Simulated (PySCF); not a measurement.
Gas-phase reaction: 3 GeH4 + 4 F ⇌ Ge3H8 + 4 HF

Energies from PySCF, thermal terms from the rigid-rotor harmonic-oscillator model, ideal gas at 1 bar. † marks an energy on the PBE0/def2-TZVP geometry and frequencies; other levels use their own. MP2 freezes the core. 6-31G* has spherical d functions here. Open shells (unrestricted): F (multiplicity 2); the rest are closed-shell singlets. Spin-orbit splitting is ignored; it lowers the true energy and changes the entropy of F. Ge: all electrons, no relativistic terms. MP2 isn't extrapolated to the basis-set limit.

HF/6-31G* gives ΔH°(298 K) = -720 kJ.

What do MP2/def2-SVP†, ωB97X-V/def2-TZVP†, BLYP/def2-TZVP† give?

MP2/def2-SVP†: -1359 kJ; ωB97X-V/def2-TZVP†: -1368 kJ; BLYP/def2-TZVP†: -1388 kJ. For scale, ΔH°(298 K) is -720 kJ at this level, -1385 kJ at ωB97M-V/def2-TZVP†, and runs from -1723 to -720 kJ over the 18 levels computed († marks an energy on the PBE0/def2-TZVP geometry).
